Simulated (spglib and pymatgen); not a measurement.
# Tb$_{3}$(GaNi$_{3}$)$_{2}$ in Im-3m

Space group Im-3m (No. 229); a = 8.927 Å, b = 8.927 Å, c = 8.927 Å, α = 90.00°, β = 90.00°, γ = 90.00°

```
atom  site  symmetry       x       y       z
----  ----  --------  ------  ------  ------
Tb     12e      4m.m  0.0000  0.0000  0.2894
Ga      8c      .-3m  0.2500  0.2500  0.2500
Ni     24h      m.m2  0.0000  0.3378  0.3378
```

Question: Do the factor-group analysis of the Γ-point phonons.

Answer: Point group m-3m, 22 atoms in the primitive cell, 66 modes. Γ = 2A1g + A2g + 3Eg + 3T1g + 3T2g + 2A2u + 2Eu + 7T1u + 4T2u. Acoustic: T1u. IR active: 6T1u. Raman active: 2A1g + 3Eg + 3T2g. Silent: A2g + 3T1g + 2A2u + 2Eu + 4T2u. (Labels as in phonopy's character tables, standard setting.)

The structure is the DFT-relaxed one (GGA, GGA+U or r2SCAN) of Materials Project entry mp-1192010. By spglib and pymatgen, symprec 0.01 Å.
